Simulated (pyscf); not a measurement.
PySCF, gas phase, ωB97X-D3(BJ)/def2-SVP geometries.

Estimate the classical barrier height and the reaction energy of HO–SiH₂–O–SiH₃ (SMILES O[SiH2]O[SiH3]) + Br–B(Br)–Br (SMILES BrB(Br)Br) -> H₃Si–O–SiH₂–O–B(Br)–Br (SMILES [SiH3]O[SiH2]OB(Br)Br) + HBr (SMILES Br) at ωB97M-D3(BJ)/def2-TZVP. The step runs on the singlet surface, breaks H–O, B–Br and forms B–O, Br–H; take the separated reactants as zero.

ΔE‡ = 7.0 kcal/mol, ΔE = -18.2 kcal/mol. Zero-point energy shifts the barrier by -2.0 kcal/mol. It is a four-centre exchange, with an imaginary mode of 1207i cm⁻¹. On the reactant side the descent ends in an adduct with a B–O contact (not fully relaxed), 14.1 kcal/mol under the separated species and 19.9 kcal/mol under the saddle at ωB97X-D3(BJ)/def2-TZVP. What is counted as formed (B–O) is already present as a longer contact in the reactant adduct; forming that adduct is a step of its own. One saddle was located; it need not be the lowest between these sides. Elements up to Kr have no core potential and no relativistic terms here.
